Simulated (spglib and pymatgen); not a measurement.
Ti2Si6W: orthorhombic, a = 4.6886 Å, b = 8.1155 Å, c = 6.4840 Å, α = 90.00°, β = 90.00°, γ = 90.00°.

Problem. Give the spacings of the planes (2 -2 3) and (011) and the angle between them.

Solution. d(2 -2 3) = 1.480 Å, d(011) = 5.066 Å, angle between normals 72.1°; both lie in the zone [-5 -2 2].

Problem. Give the spacings of the planes (323) and (-1 2 2) and the angle between them.

Solution. d(323) = 1.209 Å, d(-1 2 2) = 2.228 Å, angle between normals 79.6°; both lie in the zone [-2 -9 8].

Problem. Compute d for (-1 2 2) and (2 -1 2) and their interplanar angle.

Solution. d(-1 2 2) = 2.228 Å, d(2 -1 2) = 1.850 Å, angle between normals 96.2°; both lie in the zone [2 2 -1].

The structure is the DFT-relaxed one (GGA, GGA+U or r2SCAN) of Materials Project entry mp-1217077. Analysis: spglib and pymatgen, 0.01 Å.
